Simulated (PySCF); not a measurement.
Gas-phase reaction: 4 SiI₂ + NO₂ = 2 SiI₄ + 2 O + Si₂N

Energies from PySCF (xtb for GFN2), thermal terms from the rigid-rotor harmonic-oscillator model, ideal gas at 1 bar. † marks an energy on the PBE0/def2-TZVP geometry and frequencies; other levels use their own. Open shells (unrestricted): NO₂ (multiplicity 2), O (multiplicity 3), Si₂N (multiplicity 2); the rest are closed-shell singlets. GFN2 has no spin-polarisation term. Spin-orbit splitting is ignored; it lowers the true energy and changes the entropy of O, Si₂N. B3LYP is the form with VWN-RPA correlation. I: scalar-relativistic def2 core potential, no spin-orbit coupling.

```
level               ΔH°(298 K), kJ
------------------  --------------
B3LYP/def2-TZVP†               [?]
GFN2-xTB                       [?]
PBE/def2-TZVP†                 451
PBE0/def2-TZVP                 [?]
r2SCAN/def2-TZVP†              301
ωB97M-V/def2-TZVP†             261
ωB97X-V/def2-TZVP†             238
```

**Question.** Some entries are withheld; supply them.

**Answer.** 
- B3LYP/def2-TZVP†, ΔH°(298 K), kJ: 340
- GFN2-xTB, ΔH°(298 K), kJ: 1158
- PBE0/def2-TZVP, ΔH°(298 K), kJ: 298
